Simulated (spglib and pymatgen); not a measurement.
Input:

```
CELL_PARAMETERS angstrom
      0.00000     3.68079     3.68079
      3.68079     0.00000     3.68079
      3.68079     3.68079     0.00000
ATOMIC_POSITIONS crystal
  Sm 0.50000 0.50000 0.50000
  Dy 0.75000 0.75000 0.75000
  Fe 0.12486 0.12486 0.12486
  Fe 0.62542 0.12486 0.12486
  Fe 0.12486 0.62542 0.12486
  Fe 0.12486 0.12486 0.62542
```

**Question.** Find the space group, the conventional cell and the occupied Wyckoff positions.

**Answer.** Cubic, point group -43m, Pearson symbol cF24; the primitive cell holds 6 atoms. Sites, in one of the equivalent choices of origin:

Space group F-43m (No. 216); a = b = c = 7.3616 Å, α = β = γ = 90.00°

```json
[
 {"atom": "Sm", "site": "4b", "symmetry": "-43m", "x": "0.5000", "y": "0.5000", "z": "0.5000"},
 {"atom": "Dy", "site": "4c", "symmetry": "-43m", "x": "0.2500", "y": "0.2500", "z": "0.2500"},
 {"atom": "Fe", "site": "16e", "symmetry": ".3m", "x": "0.8751", "y": "0.8751", "z": "0.8751"}
]
```

The structure is the DFT-relaxed one (GGA, GGA+U or r2SCAN) of Materials Project entry mp-1219091. (spglib and pymatgen; tolerance 0.01 Å.)
